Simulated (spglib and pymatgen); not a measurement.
An unreduced description of a crystal follows.

```
LaSi
1.0
    4.02697    -1.93531    -4.92014
    2.12899     3.76743    -8.71672
    3.89406    10.54467    -9.93786
La Si
4 4
Cartesian
  3.69389   2.87808  -7.31608
  5.63428   8.77391 -12.53569
  1.70347   1.67996  -3.98523
  3.73064  -0.57264  -5.92868
  6.92263   5.87440 -13.15842
  2.40553   5.77758  -6.69335
  4.93342   4.56271  -9.78192
  4.39474   7.08927 -10.06985
```

Question: What is the symmetry of this crystal? Give space group, standard cell and sites.

Answer: Orthorhombic, point group mmm, Pearson symbol oS16; the primitive cell holds 8 atoms. Sites, in one of the equivalent choices of origin:

Space group Cmcm (No. 63); a = 4.605 Å, b = 13.452 Å, c = 6.646 Å, α = β = γ = 90.00°

| atom | site | symmetry | x | y | z |
|---|---|---|---|---|---|
| La | 4c | m2m | 0.0000 | 0.7250 | 0.2500 |
| La | 4c | m2m | 0.0000 | 0.4485 | 0.2500 |
| Si | 8f | m.. | 0.0000 | 0.0913 | 0.0639 |

The structure is the DFT-relaxed one (GGA, GGA+U or r2SCAN) of Materials Project entry mp-7083. Analysis: spglib and pymatgen, 0.01 Å.
